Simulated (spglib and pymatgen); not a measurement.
**Zn₆Mo in Fm-3m**

```cif
data_Mo4Zn24
_chemical_formula_sum 'Zn24 Mo4'
_space_group_name_H-M_alt 'Fm-3m'
_space_group_IT_number 225
_space_group_name_Hall '-F 4 2 3'
_cell_length_a 7.62744
_cell_length_b 7.62744
_cell_length_c 7.62744
_cell_angle_alpha 90.000
_cell_angle_beta 90.000
_cell_angle_gamma 90.000
loop_
_atom_site_label
_atom_site_type_symbol
_atom_site_symmetry_multiplicity
_atom_site_Wyckoff_symbol
_atom_site_fract_x
_atom_site_fract_y
_atom_site_fract_z
_atom_site_occupancy
Zn1 Zn 24 d 0.00000 0.25000 0.25000 1
Mo1 Mo 4 a 0.00000 0.00000 0.00000 1
```

How many optical modes are there at Γ, of which symmetry, and which show in IR and Raman spectra?

Point group m-3m, 7 atoms in the primitive cell, 21 modes. Γ = A2u + Eu + 4T1u + 2T2u. Acoustic: T1u. IR active: 3T1u. Raman active: none. Silent: A2u + Eu + 2T2u. (Labels as in phonopy's character tables, standard setting.)

Coordinates from mp-972048 of the Materials Project (computed, not measured). (spglib and pymatgen; tolerance 0.01 Å.)
